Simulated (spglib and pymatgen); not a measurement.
Space group P2₁/m (No. 11); a = 6.658 Å, b = 3.761 Å, c = 7.313 Å, α = γ = 90.00°, β = 109.91°

```
atom  site  symmetry       x       y       z
----  ----  --------  ------  ------  ------
Na      2e         m  0.9113  0.2500  0.2951
Mo      2e         m  0.3969  0.7500  0.2860
O       2e         m  0.3621  0.2500  0.7603
O       2e         m  0.2093  0.7500  0.0548
O       2e         m  0.4107  0.2500  0.3725
F       2e         m  0.1359  0.7500  0.4003
```

Problem. Which reflections appear in the electron diffraction pattern down [1 -1 0]?

Solution. one of each Friedel pair, out to 0.71 1/Å (kinematic intensities, thin crystal, no double diffraction; above 0.5 % of the strongest):

```tsv
hkl	g (1/Å)	d (Å)	I (%)
001	0.145	6.876	25
002	0.291	3.438	100
110	0.310	3.224	52
1 1 -1	0.319	3.138	55
111	0.365	2.740	47
1 1 -2	0.386	2.589	5.5
003	0.436	2.292	61
1 1 -3	0.489	2.045	18
113	0.578	1.730	97
004	0.582	1.719	7.4
1 1 -4	0.609	1.641	26
2 2 -1	0.612	1.634	35
220	0.620	1.612	0.8
221	0.662	1.512	4.4
2 2 -3	0.693	1.443	20
114	0.706	1.417	5.4
```

Structure: Materials Project mp-1209982, relaxed with DFT. By spglib and pymatgen, symprec 0.01 Å.
